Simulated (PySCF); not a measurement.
Gas-phase reaction: CHF₂ + C₂H₅F → 3 CH₂F

Computed with PySCF (xtb for GFN2) and rigid-rotor harmonic-oscillator thermochemistry at 1 bar. † marks an energy on the PBE0/def2-TZVP geometry and frequencies; other levels use their own. MP2 and CCSD(T) freeze the core. Open shells (unrestricted): CHF₂ (multiplicity 2), CH₂F (multiplicity 2); the rest are closed-shell singlets. GFN2 has no spin-polarisation term. CHF₂, CH₂F: computed as isolated molecules; such fragments, hydroxides, amides, oligomers or adducts are transient or little studied in the gas. MP2 isn't extrapolated to the basis-set limit. CCSD(T) isn't extrapolated to the basis-set limit.

| level | ΔH°(298 K), kJ |
|---|---|
| CCSD(T)/def2-TZVPP† | 419 |
| GFN2-xTB | 509 |
| M06-2X/def2-TZVP† | 426 |
| MP2/def2-SVP† | ? |
| PBE/def2-SVP | ? |
| PBE/def2-TZVP† | ? |
| PBE0/def2-SVP† | 427 |

**Question.** Complete the blanks.

**Answer.** 
- MP2/def2-SVP†, ΔH°(298 K), kJ: 441
- PBE/def2-SVP, ΔH°(298 K), kJ: 430
- PBE/def2-TZVP†, ΔH°(298 K), kJ: 413
